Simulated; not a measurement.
Consider Na2ZnCdCl6 (perovskite-derived) (P4/mmm).

The structure is tetragonal, space group P4/mmm (No. 123). Conventional cell: a = 4.961 Å, b = 4.961 Å, c = 9.827 Å, α = 90.00°, β = 90.00°, γ = 90.00°. Na has 8 Cl at 3.23 to 3.52 Å nearest. Nearest to Cd lie 6 Cl at 2.48 to 2.61 Å. Nearest to Zn lie 6 Cl at 2.30 to 2.48 Å. Nearest to Cl lie 1 Zn at 2.30 Å and 1 Cd at 2.61 Å and 4 Na at 3.52 Å. Nearest to Cl lie 2 Cd at 2.48 Å. Cl has 2 Zn at 2.48 Å and 4 Na at 3.23 Å nearest. It derives from NaCdCl3. Farther neighbours and most contacts between anions are not listed.

```xyz
10
Lattice="4.9605 0.0000 0.0000 0.0000 4.9605 0.0000 0.0000 0.0000 9.8275" Properties=species:S:1:pos:R:3 pbc="T T T"
Na    0.0000    0.0000    6.9810
Na    0.0000    0.0000    2.8464
Cd    2.4803    2.4803    0.0000
Zn    2.4803    2.4803    4.9137
Cl    2.4803    2.4803    7.2128
Cl    2.4803    2.4803    2.6147
Cl    2.4803    0.0000    0.0000
Cl    2.4803    0.0000    4.9137
Cl    0.0000    2.4803    0.0000
Cl    0.0000    2.4803    4.9137
```

The structure was relaxed with PBEsol-D3(BJ). The runs that relaxed it are not among those shown. PAW set soft_2, made with PBE.

Gaps computed with an electronic-structure code without a self-energy: PBEsol 1.37 eV, PBEsol+SOC 1.36 eV and HSE06 2.89 eV.

Question: Estimate the G0W0@PBEsol gap with 4×4×2 mesh, 721 empty bands, screening to 120 eV, default PAW files.

About 3.29 eV: on its mesh the run moves the gap from 1.37 eV by +1.92 eV. Among the scalar-relativistic levels given, HSE06 is nearest (−0.40 eV). Bands and cutoff are finite, so the gap is not at the basis limit. The miss can reach some tenths of an eV and take either sign; the mesh is an error of its own. A d shell, filled or nearly so, lies near the gap. One-shot GW converges very slowly in bands there, not always from below, and on a semilocal start the gap tends to come out low; starts rich in exact exchange can overshoot instead. The many-body steps are scalar-relativistic: spin-orbit coupling is not in them.

Wall times in the study that this comes from, which may hold more runs than are used here (Na2ZnCdCl6, 10 atoms, cutoff 420 eV), all on 4 threads of Arm Neoverse V1, shared host:

| run | level | k-mesh | empty bands | screening cutoff | frequencies | wall time |
| --- | --- | --- | --- | --- | --- | --- |
| SCF and bands | PBEsol | 6×6×2 | – | – | – | 12 s |
| G0W0 | PBEsol | 4×4×2 | 721 | 120 eV | contour deformation | 16 min |
| SCF and bands | HSE06 | 4×4×2 | – | – | – | 1.8 min |
| SCF and bands | PBEsol, spin-orbit | 6×6×2 | – | – | – | 58 s |

[Paths, hosts, dates, memory and timing lines, banners, echoed tables and standing remarks are left out of the program output.]

[Logs are printed without paths, hosts, clocks, repeated set-up lines and the standing remarks that a program may print on its own settings, such as how far it seeks lower states.]

[Runs of the session that timed out or met a known fault of the program may be left out.]

[Cells called generated may have been cut or substituted from an entry of the Crystallography Open Database or the Materials Project.]

[Hosts, paths, dates, database ids (printed as entryN), source tags and the programs' standing remarks are cut or masked in the printed files.]
